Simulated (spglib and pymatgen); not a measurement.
Ta$_{4}$AgS$_{8}$ in P-1

Space group P-1 (No. 2); a = 5.803 Å, b = 6.713 Å, c = 13.586 Å, α = 82.96°, β = 85.73°, γ = 90.00°

```json
[
 {"atom": "Ta", "site": "2i", "symmetry": "1", "x": "0.2008", "y": "0.0696", "z": "0.2319"},
 {"atom": "Ta", "site": "2i", "symmetry": "1", "x": "0.2008", "y": "0.5639", "z": "0.2319"},
 {"atom": "Ta", "site": "2i", "symmetry": "1", "x": "0.7203", "y": "0.3164", "z": "0.2335"},
 {"atom": "Ta", "site": "2i", "symmetry": "1", "x": "0.2774", "y": "0.1832", "z": "0.7684"},
 {"atom": "Ag", "site": "2i", "symmetry": "1", "x": "0.6539", "y": "0.2558", "z": "0.4780"},
 {"atom": "S", "site": "2i", "symmetry": "1", "x": "0.8587", "y": "0.0319", "z": "0.3508"},
 {"atom": "S", "site": "2i", "symmetry": "1", "x": "0.8949", "y": "0.0966", "z": "0.1168"},
 {"atom": "S", "site": "2i", "symmetry": "1", "x": "0.1412", "y": "0.4574", "z": "0.6492"},
 {"atom": "S", "site": "2i", "symmetry": "1", "x": "0.1050", "y": "0.4061", "z": "0.8832"},
 {"atom": "S", "site": "2i", "symmetry": "1", "x": "0.3612", "y": "0.7888", "z": "0.3443"},
 {"atom": "S", "site": "2i", "symmetry": "1", "x": "0.3986", "y": "0.8441", "z": "0.1217"},
 {"atom": "S", "site": "2i", "symmetry": "1", "x": "0.3535", "y": "0.2882", "z": "0.3472"},
 {"atom": "S", "site": "2i", "symmetry": "1", "x": "0.4024", "y": "0.3444", "z": "0.1203"}
]
```

### Question
How many optical modes are there at Γ, of which symmetry, and which show in IR and Raman spectra?

### Answer
Point group -1, 26 atoms in the primitive cell, 78 modes. Γ = 39Ag + 39Au. Acoustic: 3Au. IR active: 36Au. Raman active: 39Ag. Silent: none. (Labels as in phonopy's character tables, standard setting.)

### Question
State what symmetry allows for the dielectric, piezoelectric and elastic tensors.

### Answer
| Item | Value |
|---|---|
| Point group | -1 |
| Centre of inversion | yes |
| Chiral (Sohncke) group | no |
| Spontaneous polarisation | forbidden |
| Dielectric tensor | 6 independent; non-zero ε11, ε22, ε33, ε23, ε13, ε12 |
| Piezoelectric tensor | all zero |
| Elastic tensor | 21 independent; non-zero C11, C12, C13, C14, C15, C16, C22, C23, C24, C25, C26, C33, C34, C35, C36, C44, C45, C46, C55, C56, C66 |

(Cartesian frame: a along x, b in the xy plane; Voigt indices.)

Coordinates from mp-677597 of the Materials Project (computed, not measured). Analysis: spglib and pymatgen, 0.01 Å.
